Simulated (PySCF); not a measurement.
Gas-phase reaction: 3 CCl4 + 3 CH4 ⇌ 6 Cl2 + 2 C3H6 (cyclic)

Computed with PySCF and rigid-rotor harmonic-oscillator thermochemistry at 1 bar. The comparison is the NASA 1993 polynomial table, which mixes measured and estimated data. † marks an energy on the PBE0/def2-TZVP geometry and frequencies. CCSD(T) freezes the core. All species are closed-shell singlets. B3LYP is the form with VWN-RPA correlation. CCSD(T) isn't extrapolated to the basis-set limit; its ΔH°(298 K) is 677.4 kJ in def2-SVP and 624.1 kJ in def2-TZVPP. The harmonic model lacks anharmonicity and excited electronic states, which grow with temperature; levels with a mode under 35 cm⁻¹ are left out.

ΔH° and ΔS° at 298 K: table 618 kJ, 324 J/K; B3LYP/def2-TZVP† 530 kJ, 323 J/K; CCSD(T)/def2-SVP† 677 kJ, 323 J/K; M06-2X/def2-TZVP† 575 kJ, 323 J/K; PBE0/def2-QZVP† 564 kJ, 323 J/K; ωB97X-V/def2-TZVP† 617 kJ, 323 J/K.

Task: With the heat capacities included, give log10 K at 500, 600, 1600, 1800, 2000 K for each.

Result: 
```csv
T (K),table,B3LYP/def2-TZVP†,CCSD(T)/def2-SVP†,M06-2X/def2-TZVP†,PBE0/def2-QZVP†,ωB97X-V/def2-TZVP†
500,-47.8,-38.7,-54.1,-43.4,-42.3,-47.8
600,-37.2,-29.6,-42.5,-33.5,-32.6,-37.2
1600,-4.4,-1.6,-6.5,-3.1,-2.8,-4.5
1800,-2.3,0.2,-4.1,-1.1,-0.8,-2.3
2000,-0.6,1.7,-2.2,0.5,0.7,-0.6
```
Ten kJ in ΔG° is worth 1.04 decades in K at 500 K and 0.26 at 2000 K. Holding ΔH° and ΔS° at their 298 K values would give 0.8 (table), 3.1 (B3LYP/def2-TZVP†), -0.8 (CCSD(T)/def2-SVP†) at 2000 K.
